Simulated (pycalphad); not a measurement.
All values are pycalphad results on the COST 507 light-alloy database (1999) (1 atm), not direct measurements. These are 1990s assessments: newer ones move some temperatures and phases. Not assessed as a whole: an extrapolation from subsystems, which can miss ternary compounds. Phase fractions are per mole of atoms.

### Question
Give the equilibrium state of Al-4.04Mg-3.57Cr (at.%) at 1050 K.

### Answer
```
T = 1050.00 K, P = 101325 Pa, N = 1 mol of atoms
G = -50245 J/mol, H = 27205 J/mol, S = 73.76 J/(mol K)  (SER reference)
chemical potentials (J/mol): Al -46948, Mg -78653, Cr -103402
phase             fraction      x(Al)      x(Mg)      x(Cr)
LIQUID              0.8007     0.9432     0.0505     0.0063
AL11CR2             0.1993     0.8462       none     0.1538
```

### Question
Give the equilibrium state of Al-4.04Mg-3.57Cr (at.%) at 800 K.

### Answer
```
T = 800.00 K, P = 101325 Pa, N = 1 mol of atoms
G = -33784 J/mol, H = 11073 J/mol, S = 56.07 J/(mol K)  (SER reference)
chemical potentials (J/mol): Al -30529, Mg -47809, Cr -102147
phase             fraction      x(Al)      x(Mg)      x(Cr)
FCC_A1              0.7364     0.9444     0.0549   0.000757
AL13CR2             0.2636     0.8667       none     0.1333
```

Database names, with the compositions (at.%) that they take in these runs: AL11CR2: Al 85 Cr 15; AL13CR2: Al 87 Cr 13. FCC_A1 is fcc. An entry "none" or "no" means that the model of the phase leaves that element out.
